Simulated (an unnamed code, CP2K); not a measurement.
A CP2K input for a self-consistent single point of Ge₂W (P1, 3 atoms in the cell) (DFT PBEsol, GPW, DZVP-MOLOPT-SR-GTH basis, GTH-PBE potentials (GTH_POTENTIALS)):

```
&GLOBAL
  PROJECT calc
  RUN_TYPE ENERGY_FORCE
  PRINT_LEVEL MEDIUM
&END GLOBAL
&FORCE_EVAL
  METHOD Quickstep
  STRESS_TENSOR ANALYTICAL
  &DFT
    BASIS_SET_FILE_NAME BASIS_MOLOPT
    POTENTIAL_FILE_NAME GTH_POTENTIALS
    &QS
      METHOD GPW
      EPS_DEFAULT 1E-10
    &END QS
    &MGRID
      CUTOFF 500
      REL_CUTOFF 60
      NGRIDS 5
    &END MGRID
    &SCF
      SCF_GUESS ATOMIC
      EPS_SCF 1E-6
      MAX_SCF 100
      ADDED_MOS 5
      &DIAGONALIZATION
        ALGORITHM STANDARD
      &END DIAGONALIZATION
      &MIXING
        METHOD BROYDEN_MIXING
        ALPHA 0.2
        NBUFFER 10
        BETA 1.5
      &END MIXING
      &SMEAR ON
        METHOD GAUSSIAN
        SIGMA [eV] 0.05
      &END SMEAR
    &END SCF
    &KPOINTS
      SCHEME MONKHORST-PACK 6 6 7
      GAMMA_CENTERED T
    &END KPOINTS
    &XC
      &XC_FUNCTIONAL
        &PBE
          PARAMETRIZATION PBESOL
        &END PBE
      &END XC_FUNCTIONAL
    &END XC
    &PRINT
      &MO
        EIGENVALUES T
        OCCUPATION_NUMBERS T
        NDIGITS 8
        FILENAME mo
        &EACH
          QS_SCF 0
        &END EACH
        ADD_LAST NUMERIC
      &END MO
      &MULLIKEN ON
      &END MULLIKEN
    &END PRINT
  &END DFT
  &SUBSYS
    &CELL
      A 4.71642900 0.00000000 0.00000000
      B 2.37295400 4.07600200 0.00000000
      C -3.54469200 -2.03800100 2.35083300
      PERIODIC XYZ
    &END CELL
    &COORD
      SCALED
      Ge       0.36883100     0.34577000     0.05033200
      Ge       0.62898500     0.67438900    -0.02120300
      W        0.00218400    -0.02015900    -0.02912900
    &END COORD
    &KIND Ge
      BASIS_SET DZVP-MOLOPT-SR-GTH-q4
      POTENTIAL GTH-PBE-q4
    &END KIND
    &KIND W
      BASIS_SET DZVP-MOLOPT-SR-GTH-q14
      POTENTIAL GTH-PBE-q14
    &END KIND
  &END SUBSYS
  &PRINT
    &FORCES ON
    &END FORCES
    &STRESS_TENSOR ON
    &END STRESS_TENSOR
  &END PRINT
&END FORCE_EVAL
```

Translate this input to the unnamed code.

One input that does it (others would too):

Input for the unnamed code:
```yaml
crystal:
  lattice:
    - [-1.662290, 1.662290, 4.088800]
    - [1.662290, -1.662290, 4.088800]
    - [1.662290, 1.662290, -4.088800]
  atoms:
    - { symbol: Ge, position: [0.368831, 0.345770, 0.050332] }
    - { symbol: Ge, position: [0.628985, 0.674389, -0.021203] }
    - { symbol: W, position: [0.002184, -0.020159, -0.029129] }
basis:
  ecutwfc: 420.0
kpoints:
  mp_grid: { grid: [6, 6, 7] }
hamiltonian:
  xc: pbesol
  pseudopotentials: { paw: { folder: ./paw }, kind: paw }
scf:
  occupations: { method: gaussian, width: 0.05 }
output:
  forces: true
  eigenvalues: true
  stress: true
```

Basis, cutoffs, solver keys and any potentials are the target program's own. This input uses DFT, PBEsol, plane waves, PAW files made with PBE.

The starting cell comes from a database of computed structures (which also holds hypothetical and non-ambient phases and stackings), without a prior relaxation at this level. Its atoms were displaced at random from the sites of space group no. 139.
